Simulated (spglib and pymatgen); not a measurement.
Space group C2/c (No. 15); a = 6.9676 Å, b = 10.9111 Å, c = 5.0508 Å, α = γ = 90.00°, β = 130.78°

| atom | site | symmetry | x | y | z |
|---|---|---|---|---|---|
| Ho | 4e | 2 | 0.0000 | 0.3684 | 0.2500 |
| Ta | 4e | 2 | 0.0000 | 0.1023 | 0.7500 |
| O | 8f | 1 | 0.2439 | 0.0314 | 0.2149 |
| O | 8f | 1 | 0.3406 | 0.2893 | 0.3391 |

### Question
Decompose the zone-centre vibrations into irreducible representations and say which are IR or Raman active.

### Answer
Point group 2/m, 12 atoms in the primitive cell, 36 modes. Γ = 8Ag + 10Bg + 8Au + 10Bu. Acoustic: Au + 2Bu. IR active: 7Au + 8Bu. Raman active: 8Ag + 10Bg. Silent: none. (Labels as in phonopy's character tables, standard setting.)

### Question
Which tensor components does the point group allow?

### Answer
| Item | Value |
|---|---|
| Point group | 2/m |
| Centre of inversion | yes |
| Chiral (Sohncke) group | no |
| Spontaneous polarisation | forbidden |
| Dielectric tensor | 4 independent; non-zero ε11, ε22, ε33, ε13 |
| Piezoelectric tensor | all zero |
| Elastic tensor | 13 independent; non-zero C11, C12, C13, C15, C22, C23, C25, C33, C35, C44, C46, C55, C66 |

(Cartesian frame: b along y, a along x; Voigt indices.)

The structure is the DFT-relaxed one (GGA, GGA+U or r2SCAN) of Materials Project entry mp-4344. (spglib and pymatgen; tolerance 0.01 Å.)
